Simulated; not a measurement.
The pair A = PH3 (SMILES P) (first 4 atoms), B = CH2O2 (SMILES O=CO); geometry from B3LYP-D3(BJ)/def2-TZVP.
(charge 0, multiplicity 1):
```xyz
9

P      0.11271    -0.09739     0.65612
H      0.18997    -1.50760     0.67273
H     -1.29629    -0.04425     0.57334
H      0.33794     0.03680    -0.73598
O     -0.75262    -0.76556     3.73522
C     -0.04474    -0.00500     4.33933
O      0.82848     0.84411     3.79434
H     -0.02792     0.08724     5.43364
H      0.79083     0.73865     2.81697
```

Frozen-core correlation. MP2 and its Hartree–Fock in aug-cc-pV(T+d)Z are density fitted.

Run with an electronic-structure code (Gaussian basis) for Hartree–Fock, density functionals and correlated methods. Each number belongs to the level named beside it.

The counterpoise-corrected interaction energy is E(AB) − E(A in the pair's basis) − E(B in the pair's basis). Total energies (hartree):

| level | AB | A in the pair's basis | B in the pair's basis |
|---|---|---|---|
| HF/aug-cc-pV(D+d)Z | -531.2779387 | -342.4780176 | -188.7969917 |
| MP2/aug-cc-pV(D+d)Z | -531.9533822 | -342.6206063 | -189.3263927 |
| HF/aug-cc-pV(T+d)Z | -531.3375842 | -342.4908576 | -188.8436903 |
| MP2/aug-cc-pV(T+d)Z | -532.1581903 | -342.6640793 | -189.4865910 |
| CCSD(T)/aug-cc-pV(D+d)Z | -532.0170030 | -342.6553236 | -189.3558993 |

Question: Work out the counterpoise-corrected interaction energy at the basis-set limit: extrapolate the MP2 correlation part as X⁻³, take Hartree–Fock from the larger set, and add the CCSD(T) − MP2 difference of aug-cc-pV(D+d)Z.

Answer: 
1. Differences (1 hartree = 627.509 kcal/mol): HF/aug-cc-pV(D+d)Z -1.838; MP2/aug-cc-pV(D+d)Z -4.005; HF/aug-cc-pV(T+d)Z -1.905; MP2/aug-cc-pV(T+d)Z -4.719; CCSD(T)/aug-cc-pV(D+d)Z -3.627.
2. Correlation parts, MP2 less HF: -2.167 in aug-cc-pV(D+d)Z (X = 2), -2.814 in aug-cc-pV(T+d)Z (X = 3).
3. Limit (3³·(-2.814) − 2³·(-2.167))/(3³ − 2³) = -3.086; with HF/aug-cc-pV(T+d)Z it gives -4.991.
4. CCSD(T) less MP2 in aug-cc-pV(D+d)Z: 0.378.
Result: -4.61 kcal/mol, against -4.01 at MP2/aug-cc-pV(D+d)Z. It is an estimate of this method's limit, not of the exact value.

The program is a code for electronic structure.
